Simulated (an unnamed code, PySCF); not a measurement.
This PySCF input computes a PBE0/def2-TZVPD energy:

```python
from pyscf import gto, scf, dft

mol = gto.M(
    atom='''
    Br    1.98492860   -0.83374852    0.81234261
    Ge    0.00000000   -0.00000000   -0.00000000
    Br   -1.09755143   -1.64390063   -1.17811301
    Br   -1.31595339    0.69428210    1.75533978
    Br    0.42857621    1.78336705   -1.38956938
    ''',
    basis='def2-tzvpd',
    charge=0,
    spin=0,
    verbose=4,
)

mf = dft.RKS(mol, xc='pbe0').density_fit(auxbasis='def2-universal-jkfit')
mf.grids.level = 3
mf.conv_tol = 1e-9
mf.max_cycle = 100
mf.max_memory = 1500
mf.kernel()
if not mf.converged:
    mf = mf.newton()
    mf.kernel(mf.make_rdm1())
mf.analyze()
```

**Question.** Write an input for the same energy in the unnamed code and say what it gives.

**Answer.** 
Input for the unnamed code:
```yaml
crystal:
  periodic: [false, false, false]
  atoms:
    - {symbol: Br, position_ang: [1.98492860, -0.83374852, 0.81234261]}
    - {symbol: Ge, position_ang: [0.00000000, -0.00000000, -0.00000000]}
    - {symbol: Br, position_ang: [-1.09755143, -1.64390063, -1.17811301]}
    - {symbol: Br, position_ang: [-1.31595339, 0.69428210, 1.75533978]}
    - {symbol: Br, position_ang: [0.42857621, 1.78336705, -1.38956938]}
basis:
  gaussian:
    orbitals: def2-TZVPD
hamiltonian:
  xc: {name: PBE0}
output: {forces: true}
```
It gives -12372.36252 Eh, and PySCF -12372.36260 Eh, a difference of 0.08 mEh, from the treatment of integrals and grids.
